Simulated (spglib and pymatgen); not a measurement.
```
Tb6NiBr10
1.0
    7.28554     0.00000     0.00000
   -2.47191     8.74865     0.00000
   -1.13140    -3.31068     8.41629
Tb Ni Br
6 1 10
Cartesian
 -0.07001  -2.11746   6.35262
  3.75224   7.55543   2.06367
  6.24844   2.28748   0.79029
 -2.56620   3.15049   7.62600
  2.07615   0.59101   1.49558
  1.60609   4.84696   6.92072
  0.00000   0.00000   0.00000
  2.51926  -1.43577   7.68660
  1.16297   6.87373   0.72969
  1.18360   3.12434   2.31027
  2.49863   2.31362   6.10602
  1.14801  -0.76973   3.89169
  2.53422   6.20769   4.52460
  4.70321   1.12435   2.97095
 -1.02097   4.31362   5.44534
 -1.21459   0.51297   6.92493
  4.89683   4.92500   1.49137
```

Task: Give the reciprocal lattice vectors (with 2π) and the volume of the Brillouin zone.

Result: rows in 1/Å:
```
0.8624  0.2437  0.2118
0.0000  0.7182  0.2825
0.0000  0.0000  0.7466
```

Zone volume 0.4624 Å⁻³.

Task: How many irreducible k-points remain of a Γ-centred 8×6×6 mesh, with time reversal?

Result: 148 of 288.

The structure is the DFT-relaxed one (GGA, GGA+U or r2SCAN) of Materials Project entry mp-1189005. Worked out with spglib and pymatgen to 0.01 Å.
